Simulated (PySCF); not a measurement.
Gas-phase reaction: 3 SiI₂ + 3 SiO₂ = 3 I₂ + 2 Si₃O₃

Method: PySCF energies plus ideal-gas RRHO corrections (1 bar). † marks an energy on the PBE0/def2-TZVP geometry and frequencies; other levels use their own. All species are closed-shell singlets. B3LYP is the form with VWN-RPA correlation. I: scalar-relativistic def2 core potential, no spin-orbit coupling. Si₃O₃: computed as isolated molecules; such fragments, hydroxides, amides, oligomers or adducts are transient or little studied in the gas.

```
level              ΔH°(298 K), kJ
-----------------  --------------
B3LYP/def2-TZVP†             -735
M06-2X/def2-TZVP†      (withheld)
PBE/def2-TZVP†               -603
PBE0/def2-SVP†         (withheld)
PBE0/def2-TZVP         (withheld)
r2SCAN/def2-TZVP†            -655
```

Task: Fill in the missing entries.

Result: 
- M06-2X/def2-TZVP†, ΔH°(298 K), kJ: -840
- PBE0/def2-SVP†, ΔH°(298 K), kJ: -736
- PBE0/def2-TZVP, ΔH°(298 K), kJ: -724
